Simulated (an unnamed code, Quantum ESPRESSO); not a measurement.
# Mode couplings of ZrTl in the Bh ordering in a second program

What λ does ph.x give for ZrTl in the Bh ordering, and how does it hang on the broadening? The first relaxation steps of the session are not shown, so no cell shown is the starting entry, unless a step says so.

Program: the unnamed code and Quantum ESPRESSO 7.5. Level of theory: DFT LDA, scalar-relativistic, plane waves, PAW, in the first sound run; inputs show where later runs differ. Results are calculated unless marked as measured.

The structure was built from a prototype and need not be the compound's stable phase.

### 1. The cell after earlier relaxation steps

It takes space group P-6m2 (No. 187, hexagonal). Conventional cell: a = 3.187 Å, b = 3.187 Å, c = 5.037 Å, α = 90.00°, β = 90.00°, γ = 120.00°. Nearest to Tl lie 6 Zr at 3.12 Å and 6 Tl at 3.19 Å. Zr has 6 Tl at 3.12 Å and 6 Zr at 3.19 Å nearest. Farther neighbours are not listed.

### 2. Relaxing tightly for phonons

Residual forces and stress shift phonon frequencies, so the cell is relaxed again, with tight thresholds and the mesh and smearing of this input. Earlier relaxation steps are not shown.

Input file input.yaml:

```yaml
crystal:
  lattice:
    - [3.186599965, 0.0, 0.0]
    - [-1.5932999825, 2.7596765214, 0.0]
    - [0.0, 0.0, 5.0374631086]
  atoms:
    - { symbol: Tl, position: [0.3333333333, 0.6666666667, 0.25] }
    - { symbol: Zr, position: [0.6666666667, 0.3333333333, 0.75] }
kpoints:
  mp_grid: { grid: [12, 12, 6] }
hamiltonian:
  xc: lda
scf:
  occupations: { method: methfessel_paxton, width: 0.2 }
output:
  forces: true
  stress: true
  eigenvalues: true
relax:
  adjacent_minimum: "off"
  f_tol: 0.001
  max_steps: 60
  cell: { stress_tol: 0.01 }
```

The run is started by

```bash
> dft run input.yaml --threads 4 --pin off --max-ram 8192MiB --backend cpu --events-out ev --progress --plain --runs-dir out
```

Numbers of over 12 decimals in the logs are rounded to 6 here.

Log:

```text
[the first part of the log is left out]
  E_xc         = -390.234102
  E_vxc        = -335.005083  (∫ρ·V_xc dr)
  E_paw        = -12719.260483  (= ΣΔE_a)
  E_vpaw       = -361.654254  (= ΣTr[D̂ρ^β])
  E_aug_tail   = 0.000055  (compensation charges beyond the density's cutoff)
  E_ewald      = -2315.533077
  E_core_change = 0.228840  (= ΣΔE_core)
  E_smearing   = -0.003703  (= −TS)
  E_closure    = 0.000000  (closes the sum)
  Σ components = -15224.247823   (vs F -15224.247823, Δ=0.00e0)
--- Forces (eV/Å), atoms counted from 1 ---
  atom   1  Tl     0.00000000    -0.00000000    -0.00000000
  atom   2  Zr     0.00000000     0.00000000     0.00000000
  max |Σ_I F_I| component: 1.25e-16 eV/Å
--- Stress (GPa, compression-positive) ---
       -0.000347       0.000000      -0.000000
        0.000000      -0.000347       0.000000
       -0.000000       0.000000       0.008134
  P = ⅓ Tr σ = 0.0025 GPa (0.025 kbar)
--- Band table (eV; the first three rows and the last of 76) ---
  k-point 0: bands = ["-34.4881", "-12.6995", "-12.1185", "-12.1185", "2.2500", "2.5918", "2.5918", "3.0668", "3.0668", "4.2086", "11.7655", "12.7735", "15.3254", "15.3254", "17.5175", "17.5175", "18.8954"]
  k-point 1: bands = ["-34.4880", "-12.7044", "-12.1186", "-12.1186", "2.2544", "2.5897", "2.5897", "3.0680", "3.0680", "4.3845", "10.9190", "13.1018", "15.3595", "15.3595", "17.4982", "17.4982", "19.6573"]
  k-point 2: bands = ["-34.4878", "-12.7142", "-12.1187", "-12.1187", "2.2633", "2.5857", "2.5857", "3.0702", "3.0702", "4.8038", "9.7148", "13.3051", "15.4338", "15.4338", "17.4493", "17.4493", "21.3057"]
  k-point 75: bands = ["-34.3742", "-12.6685", "-12.6637", "-12.5597", "2.6154", "2.6815", "2.8138", "2.8347", "2.9541", "9.5587", "12.2470", "13.3508", "14.2779", "14.3818", "16.1506", "17.6652", "18.3357"]
--- Relaxed structure (3 steps of the walk, 3 accepted, 1 SCFs on fresh bases) ---
  F+E_penalty+E_count = -15224.24782303 eV   max|allowed force component| = 8.558e-17 eV/Å   (the final SCF, on the basis selected at the relaxed cell)
  cell:  # Å, volume = 44.2695 Å³
    - [3.185356, 0, 0]
    - [-1.592678, 2.758599, 0]
    - [0, 0, 5.037994]
  atoms:
    - { symbol: Tl, position: [0.333333, 0.666667, 0.25] }
    - { symbol: Zr, position: [0.666667, 0.333333, 0.750000] }
```

Elapsed: 5.7 s, on 4 threads of Arm Neoverse V1, shared host; peak memory 0.41 GiB; 21 s of CPU time.

Little changed from the start: no atom moved by 0.005 Å and no cell edge by 0.1 %.

This step gave:

- pressure: 0.002480 GPa
- volume per atom: 22.13 Å³
- metallic on mesh: yes
- gap on the k-mesh: 0 eV

The largest force is now zero by symmetry and the largest stress component 0.0081 GPa.

### 3. Ground state with pw.x

ph.x needs a tightly converged ground state on the same k mesh; the cell is that of the step before.

This step: DFT LDA, scalar-relativistic, plane waves, GBRV ultrasoft pseudopotentials (Quantum ESPRESSO 7.5).

Input file pw.in:

```
&CONTROL
  calculation = 'scf'
  prefix      = 'x'
  outdir      = './tmp'
  pseudo_dir  = './pseudo'
  tprnfor     = .true.
  tstress     = .true.
/
&SYSTEM
  ibrav       = 4
  celldm(1)   = 6.0194501
  celldm(3)   = 1.58161098
  nat         = 2
  ntyp        = 2
  ecutwfc     = 45.0
  ecutrho     = 360.0
  occupations = 'smearing'
  smearing    = 'mp'
  degauss     = 0.01469973
  nbnd        = 22
/
&ELECTRONS
  conv_thr    = 1.0d-11
  mixing_beta = 0.5
/
ATOMIC_SPECIES
 Tl    204.3800  Tl.upf
 Zr     91.2240  Zr.upf
ATOMIC_POSITIONS crystal
 Tl     0.333333333   0.666666667   0.250000000
 Zr     0.666666667   0.333333333   0.750000000
K_POINTS automatic
 8 8 4 0 0 0
```

The run is started by

```bash
> OMP_NUM_THREADS=1 mpirun -n 4 pw.x -nk 4 -in pw.in > pw.x.log
```

Log:

```text
Program PWSCF v.7.5

     This program is part of the open-source Quantum ESPRESSO suite
     for quantum simulation of materials; please cite
         "P. Giannozzi et al., J. Phys.:Condens. Matter 21 395502 (2009);
         "P. Giannozzi et al., J. Phys.:Condens. Matter 29 465901 (2017);
         "P. Giannozzi et al., J. Chem. Phys. 152 154105 (2020);
     in publications or presentations arising from this work. More details at

     G-vector sticks info
     --------------------
     sticks:   dense  smooth     PW     G-vecs:    dense   smooth      PW
     Sum         913     439    139                34461    12143    2045

     Using Slab Decomposition

     bravais-lattice index     =            4
     lattice parameter (alat)  =       6.0195  a.u.
     unit-cell volume          =     298.7451 (a.u.)^3
     number of atoms/cell      =            2
     number of atomic types    =            2
     number of electrons       =        25.00
     number of Kohn-Sham states=           22
     kinetic-energy cutoff     =      45.0000  Ry
     charge density cutoff     =     360.0000  Ry
     scf convergence threshold =      1.0E-11
     mixing beta               =       0.5000
     number of iterations used =            8  plain     mixing
     Exchange-correlation= SLA  PZ   NOGX NOGC
                           (   1   1   0   0   0   0   0)

     celldm(1)=   6.019450  celldm(2)=   0.000000  celldm(3)=   1.581611
     celldm(4)=   0.000000  celldm(5)=   0.000000  celldm(6)=   0.000000

     crystal axes: (cart. coord. in units of alat)
               a(1) = (   1.000000   0.000000   0.000000 )
               a(2) = (  -0.500000   0.866025   0.000000 )
               a(3) = (   0.000000   0.000000   1.581611 )

     reciprocal axes: (cart. coord. in units 2 pi/alat)
               b(1) = (  1.000000  0.577350 -0.000000 )
               b(2) = (  0.000000  1.154701  0.000000 )
               b(3) = (  0.000000 -0.000000  0.632267 )

     PseudoPot. # 1 for Tl read from file:
     ./pseudo/Tl.upf
     Pseudo is Ultrasoft + core correction, Zval = 13.0
     Using radial grid of  899 points,  6 beta functions with:
                l(1) =   0
                l(2) =   0
                l(3) =   1
                l(4) =   1
                l(5) =   2
                l(6) =   2
     Q(r) pseudized with  6 coefficients,  rinner =    1.100   1.100   1.100
                                                       1.100   1.100

     PseudoPot. # 2 for Zr read from file:
     ./pseudo/Zr.upf
     Pseudo is Ultrasoft + core correction, Zval = 12.0
     Using radial grid of  887 points,  6 beta functions with:
                l(1) =   0
                l(2) =   0
                l(3) =   1
                l(4) =   1
                l(5) =   2
                l(6) =   2
     Q(r) pseudized with  6 coefficients,  rinner =    1.200   1.200   1.200
                                                       1.200   1.200

     atomic species   valence    mass     pseudopotential
     Tl               13.00   204.38000     Tl( 1.00)
     Zr               12.00    91.22400     Zr( 1.00)

     12 Sym. Ops. (no inversion) found ( 6 have fractional translation)

   Cartesian axes

     site n.     atom                  positions (alat units)
         1        Tl     tau(   1) = (  -0.0000000   0.5773503   0.3954027  )
         2        Zr     tau(   2) = (   0.5000000   0.2886751   1.1862082  )

     number of k points=    30  Methfessel-Paxton smearing, width (Ry)=  0.0147
                       cart. coord. in units 2pi/alat
        k(    1) = (   0.0000000   0.0000000   0.0000000), wk =   0.0078125
        k(    2) = (   0.0000000   0.0000000   0.1580667), wk =   0.0156250
        k(    3) = (   0.0000000   0.0000000  -0.3161334), wk =   0.0078125
        k(    4) = (   0.0000000   0.1443376   0.0000000), wk =   0.0468750
        k(    5) = (   0.0000000   0.1443376   0.1580667), wk =   0.0937500
        k(    6) = (   0.0000000   0.1443376  -0.3161334), wk =   0.0468750
        k(    7) = (   0.0000000   0.2886751   0.0000000), wk =   0.0468750
        k(    8) = (   0.0000000   0.2886751   0.1580667), wk =   0.0937500
        k(    9) = (   0.0000000   0.2886751  -0.3161334), wk =   0.0468750
        k(   10) = (   0.0000000   0.4330127   0.0000000), wk =   0.0468750
        k(   11) = (   0.0000000   0.4330127   0.1580667), wk =   0.0937500
        k(   12) = (   0.0000000   0.4330127  -0.3161334), wk =   0.0468750
        k(   13) = (   0.0000000  -0.5773503   0.0000000), wk =   0.0234375
        k(   14) = (   0.0000000  -0.5773503   0.1580667), wk =   0.0468750
        k(   15) = (   0.0000000  -0.5773503  -0.3161334), wk =   0.0234375
        k(   16) = (   0.1250000   0.2165064   0.0000000), wk =   0.0468750
[...]
k(   23) = (   0.1250000   0.5051815   0.1580667), wk =   0.1875000
        k(   24) = (   0.1250000   0.5051815  -0.3161334), wk =   0.0937500
        k(   25) = (   0.2500000   0.4330127   0.0000000), wk =   0.0468750
        k(   26) = (   0.2500000   0.4330127   0.1580667), wk =   0.0937500
        k(   27) = (   0.2500000   0.4330127  -0.3161334), wk =   0.0468750
        k(   28) = (   0.2500000   0.5773503   0.0000000), wk =   0.0468750
        k(   29) = (   0.2500000   0.5773503   0.1580667), wk =   0.0937500
        k(   30) = (   0.2500000   0.5773503  -0.3161334), wk =   0.0468750

     Dense  grid:    34461 G-vectors     FFT dimensions: (  40,  40,  60)

     Smooth grid:    12143 G-vectors     FFT dimensions: (  25,  25,  48)

     Check: negative core charge=   -0.000002

     Initial potential from superposition of free atoms

     starting charge      24.9948, renormalised to      25.0000

     negative rho (up, down):  1.075E-01 0.000E+00
     Starting wfcs are   22 randomized atomic wfcs

     Self-consistent Calculation

     iteration #  1     ecut=    45.00 Ry     beta= 0.50
     Davidson diagonalization with overlap
     ethr =  1.00E-02,  avg # of iterations =  6.0

     Threshold (ethr) on eigenvalues was too large:
     Diagonalizing with lowered threshold

     Davidson diagonalization with overlap
     ethr =  5.32E-04,  avg # of iterations =  2.4

     negative rho (up, down):  1.086E-01 0.000E+00

     total energy              =    -244.12362623 Ry
     estimated scf accuracy    <       0.13830178 Ry

     iteration #  2     ecut=    45.00 Ry     beta= 0.50
     Davidson diagonalization with overlap
     ethr =  5.53E-04,  avg # of iterations =  2.3

     negative rho (up, down):  1.091E-01 0.000E+00

[...]
iteration #  7     ecut=    45.00 Ry     beta= 0.50
     Davidson diagonalization with overlap
     ethr =  1.86E-09,  avg # of iterations =  4.6

     negative rho (up, down):  1.108E-01 0.000E+00

     total energy              =    -244.17763820 Ry
     estimated scf accuracy    <       0.00000001 Ry

     iteration #  8     ecut=    45.00 Ry     beta= 0.50
     Davidson diagonalization with overlap
     ethr =  5.53E-11,  avg # of iterations =  3.6

     negative rho (up, down):  1.108E-01 0.000E+00

     total energy              =    -244.17763706 Ry
     estimated scf accuracy    <          9.3E-10 Ry

     iteration #  9     ecut=    45.00 Ry     beta= 0.50
     Davidson diagonalization with overlap
     ethr =  3.70E-12,  avg # of iterations =  3.0

     negative rho (up, down):  1.108E-01 0.000E+00

     total energy              =    -244.17763706 Ry
     estimated scf accuracy    <          1.3E-10 Ry

     iteration # 10     ecut=    45.00 Ry     beta= 0.50
     Davidson diagonalization with overlap
     ethr =  5.07E-13,  avg # of iterations =  2.7

     negative rho (up, down):  1.108E-01 0.000E+00

     End of self-consistent calculation

          k = 0.0000 0.0000 0.0000 (  1497 PWs)   bands (ev):

   -34.1707 -12.3854 -11.8038 -11.8038   2.5436   2.8788   2.8788   3.3610
     3.3610   4.4883  12.0813  13.0611  15.6437  15.6437  17.8340  17.8340
    19.1989  25.1615  26.2169  26.2169  27.3681  27.6298

          k = 0.0000 0.0000 0.1581 (  1514 PWs)   bands (ev):

   -34.1705 -12.3951 -11.8039 -11.8039   2.5523   2.8747   2.8747   3.3632
     3.3632   4.8591  10.5882  13.5367  15.7146  15.7146  17.7918  17.7918
    20.7534  25.0118  25.9153  25.9153  26.0375  28.5570

          k = 0.0000 0.0000-0.3161 (  1520 PWs)   bands (ev):

   -34.1703 -12.4047 -11.8040 -11.8040   2.5612   2.8708   2.8708   3.3653
     3.3653   5.3442   9.4527  13.6572  15.7947  15.7947  17.7350  17.7350
    22.5828  25.0905  25.6991  25.6991  26.4037  26.4120

          k = 0.0000 0.1443 0.0000 (  1529 PWs)   bands (ev):

   -34.1560 -12.3675 -11.9243 -11.8308   2.6476   2.8572   2.9913   3.2742
     3.3394   4.8013  12.5149  13.0172  15.1919  16.0467  17.7268  18.0217
    19.1016  23.4827  24.9011  26.0210  27.6162  28.0357

          k = 0.0000 0.1443 0.1581 (  1529 PWs)   bands (ev):

   -34.1559 -12.3759 -11.9240 -11.8310   2.6550   2.8567   2.9875   3.2629
     3.3441   5.1406  10.9725  13.7662  15.2654  16.1168  17.4007  17.6170
    20.9204  23.6158  25.1270  25.5440  26.4817  28.6755

          k = 0.0000 0.1443-0.3161 (  1550 PWs)   bands (ev):

   -34.1557 -12.3842 -11.9237 -11.8311   2.6622   2.8561   2.9839   3.2548
     3.3486   5.5618   9.9469  13.9747  15.3557  16.2042  17.0704  17.4868
    22.8340  23.9410  25.4077  25.7380  26.1643  26.1947

          k = 0.0000 0.2887 0.0000 (  1523 PWs)   bands (ev):

   -34.1204 -12.3239 -12.2065 -11.8954   2.5900   3.0467   3.0728   3.2752
     3.2877   5.8358  12.8633  13.2672  14.6276  17.1727  17.4849  18.2959
    18.6336  20.5795  22.9207  25.9358  26.7197  28.6693

          k = 0.0000 0.2887 0.1581 (  1537 PWs)   bands (ev):

   -34.1203 -12.3291 -12.2053 -11.8958   2.5953   3.0269   3.0702   3.2710
     3.2995   6.0808  11.8121  13.9449  14.7739  16.8921  17.0568  17.4012
    19.1704  22.5720  23.6261  25.1876  26.6700  28.2892

          k = 0.0000 0.2887-0.3161 (  1538 PWs)   bands (ev):

[...]
19.9627  24.4169  24.5282  24.7931  26.0194  26.9013

          k = 0.0000 0.4330 0.0000 (  1525 PWs)   bands (ev):

[...]
19.4645  19.8794  21.3674  24.9875  26.2331  27.1449

          k = 0.0000 0.4330 0.1581 (  1521 PWs)   bands (ev):

[...]
18.8489  22.3497  22.5816  24.3666  25.4197  27.4425

          k = 0.0000 0.4330-0.3161 (  1522 PWs)   bands (ev):

[...]
18.9077  23.0128  23.6075  24.7394  25.6935  26.9056

          k = 0.0000-0.5774 0.0000 (  1530 PWs)   bands (ev):

[...]
19.8032  19.8736  20.5212  24.4095  25.0613  25.9788

          k = 0.0000-0.5774 0.1581 (  1516 PWs)   bands (ev):

[...]
19.8172  21.7474  21.9491  24.5581  24.8971  25.9008

          k = 0.0000-0.5774-0.3161 (  1512 PWs)   bands (ev):

[...]
19.8228  22.6437  23.2371  24.5726  24.7120  26.3576

          k = 0.1250 0.2165 0.0000 (  1541 PWs)   bands (ev):

[...]
18.7849  21.2817  22.6006  26.5708  27.7717  28.6182

          k = 0.1250 0.2165 0.1581 (  1531 PWs)   bands (ev):

[...]
k = 0.1250 0.2165-0.3161 (  1542 PWs)   bands (ev):

[...]
k = 0.1250 0.3608 0.0000 (  1522 PWs)   bands (ev):

[...]
k = 0.1250 0.3608 0.1581 (  1519 PWs)   bands (ev):

[...]
k = 0.1250 0.3608-0.3161 (  1526 PWs)   bands (ev):

[...]
k = 0.1250 0.5052 0.0000 (  1522 PWs)   bands (ev):

[...]
k = 0.1250 0.5052 0.1581 (  1522 PWs)   bands (ev):

[...]
k = 0.1250 0.5052-0.3161 (  1514 PWs)   bands (ev):

[...]
k = 0.2500 0.4330 0.0000 (  1518 PWs)   bands (ev):

[...]
k = 0.2500 0.4330 0.1581 (  1518 PWs)   bands (ev):

[...]
18.6513  20.8950  23.4760  23.7488  25.3298  27.7358

          k = 0.2500 0.4330-0.3161 (  1512 PWs)   bands (ev):

   -34.0695 -12.4387 -12.2631 -12.1423   2.8247   2.8485   3.0992   3.1225
     3.4501   8.6742  13.2006  13.4692  14.2650  14.9640  16.0553  18.4659
    19.6842  19.8598  22.7654  23.7195  26.2403  27.3998

          k = 0.2500 0.5774 0.0000 (  1518 PWs)   bands (ev):

   -34.0590 -12.4473 -12.2484 -12.2365   2.8523   2.8802   3.0545   3.2873
     3.3072  10.0834  12.2780  13.1872  13.8791  15.2718  16.2460  16.9253
    19.6797  22.3279  23.6694  24.0997  24.4506  26.4928

          k = 0.2500 0.5774 0.1581 (  1520 PWs)   bands (ev):

   -34.0590 -12.4460 -12.2484 -12.2362   2.8480   2.8909   3.0404   3.2878
     3.3032   9.8715  12.3391  13.5411  14.1112  14.6337  16.9820  17.8650
    18.2812  21.5931  22.0985  23.8263  26.3391  26.6525

          k = 0.2500 0.5774-0.3161 (  1514 PWs)   bands (ev):

   -34.0590 -12.4447 -12.2484 -12.2359   2.8536   2.8756   3.0475   3.2730
     3.3104   9.6790  12.4676  13.4207  14.7588  14.7953  16.3988  17.8143
    19.1789  20.2949  21.7887  22.9637  27.0203  28.1427

     the Fermi energy is    14.5333 ev

!    total energy              =    -244.17763706 Ry
     estimated scf accuracy    <          1.3E-12 Ry
     smearing contrib. (-TS)   =      -0.00029328 Ry
     internal energy E=F+TS    =    -244.17734378 Ry

     The total energy is F=E-TS. E is the sum of the following terms:
     one-electron contribution =     -24.50563778 Ry
     hartree contribution      =      30.23126197 Ry
     xc contribution           =     -79.71442579 Ry
     ewald contribution        =    -170.18854218 Ry

     convergence has been achieved in  10 iterations

     negative rho (up, down):  1.108E-01 0.000E+00

     Forces acting on atoms (cartesian axes, Ry/au):

     atom    1 type  1   force =     0.00000000    0.00000000    0.00000000
     atom    2 type  2   force =     0.00000000    0.00000000    0.00000000

     Total force =     0.000000     Total SCF correction =     0.000000

     Computing stress (Cartesian axis) and pressure

     negative rho (up, down):  1.108E-01 0.000E+00
          total   stress  (Ry/bohr**3)                   (kbar)     P=        0.04
   0.00000180  -0.00000000   0.00000000            0.26       -0.00        0.00
   0.00000000   0.00000180  -0.00000000            0.00        0.26       -0.00
   0.00000000  -0.00000000  -0.00000286            0.00       -0.00       -0.42

     Writing all to output data dir ./tmp/x.save/ :
     XML data file, charge density, pseudopotentials, collected wavefunctions

   JOB DONE.
```

Hardware: 4 MPI ranks.

Numbers from this step:

```yaml
pressure: 0.003333 GPa
```

With these potentials, mesh and smearing the cell is at 0.0033 GPa.

[end of part 1 of 7]

[Logs are printed without paths, hosts, clocks, repeated set-up lines and the standing remarks that a program may print on its own settings, such as how far it seeks lower states.]

[Hosts, paths, dates, database ids (printed as entryN), source tags and the programs' standing remarks are cut or masked in the printed files.]
